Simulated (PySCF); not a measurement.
Gas-phase reaction: SnH₄ + 3 SnO₂ = Sn₂O₂ + 2 Sn(OH)₂

Energies from PySCF, thermal terms from the rigid-rotor harmonic-oscillator model, ideal gas at 1 bar. † marks an energy on the PBE0/def2-TZVP geometry and frequencies; other levels use their own. CCSD(T) freezes the core. All species are closed-shell singlets. B3LYP is the form with VWN-RPA correlation. Sn: scalar-relativistic def2 core potential, no spin-orbit coupling. SnO₂, Sn₂O₂, Sn(OH)₂: computed as isolated molecules; such fragments, hydroxides, amides, oligomers or adducts are transient or little studied in the gas. CCSD(T) isn't extrapolated to the basis-set limit; its ΔH°(298 K) is -1278.1 kJ in def2-SVP and -1237.6 kJ in def2-TZVPP. The harmonic model lacks anharmonicity and excited electronic states, which grow with temperature; levels with a mode under 35 cm⁻¹ are left out. Internal rotation in Sn(OH)₂ is treated as a harmonic vibration of one conformer, which makes the entropy rough. Warning, large T1 diagnostic: Sn₂O₂, SnO₂ (CCSD(T)/def2-SVP†, CCSD(T)/def2-TZVPP†).

| level | ΔE electronic, kJ | ΔH°(298 K), kJ | ΔS°(298 K), J/K | ΔG°(1600 K), kJ |
|---|---|---|---|---|
| B3LYP/def2-TZVP† | -1309 | -1268 | -92 | -1126 |
| BLYP/def2-TZVP† | -1192 | -1152 | -92 | -1009 |
| CCSD(T)/def2-SVP† | -1319 | -1278 | -92 | -1135 |
| CCSD(T)/def2-TZVPP† | -1279 | -1238 | -92 | -1095 |
| HF/def2-TZVP† | -1556 | -1515 | -92 | -1372 |
| PBE/def2-TZVP† | -1196 | -1155 | -92 | -1013 |
| PBE0/def2-TZVP | -1324 | -1283 | -92 | -1140 |
| r2SCAN/def2-TZVP† | -1271 | -1230 | -92 | -1087 |
| LDA/def2-TZVP† | -1284 | -1243 | -92 | -1100 |
| ωB97M-V/def2-TZVP† | -1385 | -1344 | -92 | -1201 |
| ωB97X-V/def2-TZVP† | -1349 | -1308 | -92 | -1165 |
ΔH° is lowest at HF/def2-TZVP† and highest at BLYP/def2-TZVP†. No reference value is set beside these.
